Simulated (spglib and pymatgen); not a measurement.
**Ta3Ru structure problem**

The cell below is in an arbitrary setting: basis, origin, orientation and order of atoms are not standard.

```
Ta3Ru
1.0
   -2.85268     0.76462    -3.46299
    0.05447    -4.06380     2.04872
   -6.30348    -4.58194     1.19001
Ru Ta
1 3
Direct
  0.74161   0.16355   0.15752
  0.74161   0.66355   0.65752
  0.74161   0.41355   0.40752
  0.74161   0.91355   0.90752
```

### Question
Reduce this cell to its standard setting and name the space group.

### Answer
Cubic, point group m-3m, Pearson symbol cF16; the primitive cell holds 4 atoms. Sites, in one of the equivalent choices of origin:

Space group Fm-3m (No. 225); a = 6.4366 Å, b = 6.4366 Å, c = 6.4366 Å, α = 90.00°, β = 90.00°, γ = 90.00°

```tsv
atom	site	symmetry	x	y	z
Ta	8c	-43m	0.2500	0.2500	0.2500
Ta	4b	m-3m	0.5000	0.5000	0.5000
Ru	4a	m-3m	0.0000	0.0000	0.0000
```

Coordinates from mp-977390 of the Materials Project (computed, not measured). By spglib and pymatgen, symprec 0.01 Å.
